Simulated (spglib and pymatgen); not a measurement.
```yaml
crystal:
  lattice:
    - [-4.44288, 4.44288, 4.44288]
    - [4.44288, -4.44288, 4.44288]
    - [4.44288, 4.44288, -4.44288]
  atoms:
    - { symbol: Zn, position: [0.39004, 0.64162, 0.64162] }
    - { symbol: Zn, position: [0.35838, 0.00000, 0.74842] }
    - { symbol: Zn, position: [0.00000, 0.74842, 0.35838] }
    - { symbol: Zn, position: [0.25158, 0.60996, 0.25158] }
    - { symbol: Zn, position: [0.60996, 0.25158, 0.25158] }
    - { symbol: Zn, position: [0.64162, 0.39004, 0.64162] }
    - { symbol: Zn, position: [0.00000, 0.35838, 0.74842] }
    - { symbol: Zn, position: [0.74842, 0.00000, 0.35838] }
    - { symbol: Zn, position: [0.74842, 0.35838, 0.00000] }
    - { symbol: Zn, position: [0.25158, 0.25158, 0.60996] }
    - { symbol: Zn, position: [0.64162, 0.64162, 0.39004] }
    - { symbol: Zn, position: [0.35838, 0.74842, 0.00000] }
    - { symbol: Zn, position: [0.64303, 0.64303, 0.00000] }
    - { symbol: Zn, position: [0.35697, 0.35697, 0.00000] }
    - { symbol: Zn, position: [0.00000, 0.64303, 0.64303] }
    - { symbol: Zn, position: [0.00000, 0.35697, 0.35697] }
    - { symbol: Zn, position: [0.64303, 0.00000, 0.64303] }
    - { symbol: Zn, position: [0.35697, 0.00000, 0.35697] }
    - { symbol: Fe, position: [0.79116, 0.79116, 0.79116] }
    - { symbol: Fe, position: [0.20884, 0.00000, 0.00000] }
    - { symbol: Fe, position: [0.00000, 0.00000, 0.20884] }
    - { symbol: Fe, position: [0.00000, 0.20884, 0.00000] }
    - { symbol: Fe, position: [0.32126, 0.32126, 0.32126] }
    - { symbol: Fe, position: [0.67874, 0.00000, 0.00000] }
    - { symbol: Fe, position: [0.00000, 0.00000, 0.67874] }
    - { symbol: Fe, position: [0.00000, 0.67874, 0.00000] }
```

**Question.** Convert this structure to an XYZ file.

**Answer.** 
```xyz
26
Lattice="-4.4429 4.4429 4.4429 4.4429 -4.4429 4.4429 4.4429 4.4429 -4.4429" Properties=species:S:1:pos:R:3 pbc="T T T"
Zn     3.9684     1.7329     1.7329
Zn     1.7329     4.9174    -1.7329
Zn     4.9174    -1.7329     1.7329
Zn     2.7100    -0.4745     2.7100
Zn    -0.4745     2.7100     2.7100
Zn     1.7329     3.9684     1.7329
Zn     4.9174     1.7329    -1.7329
Zn    -1.7329     4.9174     1.7329
Zn    -1.7329     1.7329     4.9174
Zn     2.7100     2.7100    -0.4745
Zn     1.7329     1.7329     3.9684
Zn     1.7329    -1.7329     4.9174
Zn     0.0000     0.0000     5.7138
Zn     0.0000     0.0000     3.1719
Zn     5.7138     0.0000     0.0000
Zn     3.1719     0.0000     0.0000
Zn     0.0000     5.7138     0.0000
Zn     0.0000     3.1719     0.0000
Fe     3.5150     3.5150     3.5150
Fe     7.9579     0.9279     0.9279
Fe     0.9279     0.9279     7.9579
Fe     0.9279     7.9579     0.9279
Fe     1.4273     1.4273     1.4273
Fe    -3.0156     3.0156     3.0156
Fe     3.0156     3.0156    -3.0156
Fe     3.0156    -3.0156     3.0156
```

The structure is the DFT-relaxed one (GGA, GGA+U or r2SCAN) of Materials Project entry mp-1207450. Worked out with spglib and pymatgen to 0.01 Å.
